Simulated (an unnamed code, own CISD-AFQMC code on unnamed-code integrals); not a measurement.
CH3Al, SMILES `[CH][AlH2]` (excited singlet) (charge 0, multiplicity 1). This singlet is an excited state, 0.80 eV above the relaxed triplet at the level composite: frozen-core CCSD(T) with HF/cc-pVQZ and the correlation energy extrapolated as X^-3 from cc-pVTZ and cc-pVQZ, plus CCSDT(Q) minus CCSD(T) in cc-pVDZ // PBE0-D3(BJ)/def2-TZVP (unnamed code).

Cartesian coordinates (Å):
```xyz
5

C      1.1558    -0.1065    -0.0030
Al    -0.6818     0.0621     0.0143
H      2.2313    -0.1991    -0.0979
H     -1.2216     1.5439     0.1470
H     -1.4837    -1.3003    -0.0604
```
Charge 0, multiplicity 1.

Frozen-core energies in cc-pVDZ from the unnamed code at a geometry from PBE0-D3(BJ)/def2-TZVP; the HF reference has <S^2> = 0.00 (restricted, and unstable towards unrestricted orbitals) and the T1 diagnostic is 0.023.

```json
[
 {"level": "HF", "energy (Ha)": "-281.37449"},
 {"level": "MP2", "energy (Ha)": "-281.54402"},
 {"level": "CCSD", "energy (Ha)": "-281.58518"},
 {"level": "CCSD(T)", "energy (Ha)": "-281.59109"}
]
```

**Question.** Estimate the energies of CCSDT, CCSDT(Q), phaseless AFQMC, CISD trial (own CISD-AFQMC code on the unnamed code integrals; ±0.22 mHa) and CCSDTQ, and give each level's difference from CCSDTQ.

**Answer.** 
```json
[
 {"level": "MP2", "energy (Ha)": "-281.54402", "difference from CCSDTQ (mHa)": "49.68"},
 {"level": "CCSD", "energy (Ha)": "-281.58518", "difference from CCSDTQ (mHa)": "8.53"},
 {"level": "CCSD(T)", "energy (Ha)": "-281.59109", "difference from CCSDTQ (mHa)": "2.61"},
 {"level": "CCSDT", "energy (Ha)": "-281.59304", "difference from CCSDTQ (mHa)": "0.67"},
 {"level": "CCSDT(Q)", "energy (Ha)": "-281.59363", "difference from CCSDTQ (mHa)": "0.07"},
 {"level": "phaseless AFQMC, CISD trial (own CISD-AFQMC code on the unnamed code integrals; ±0.22 mHa)", "energy (Ha)": "-281.59373", "difference from CCSDTQ (mHa)": "-0.02"},
 {"level": "CCSDTQ", "energy (Ha)": "-281.59371", "difference from CCSDTQ (mHa)": "0.00"}
]
```
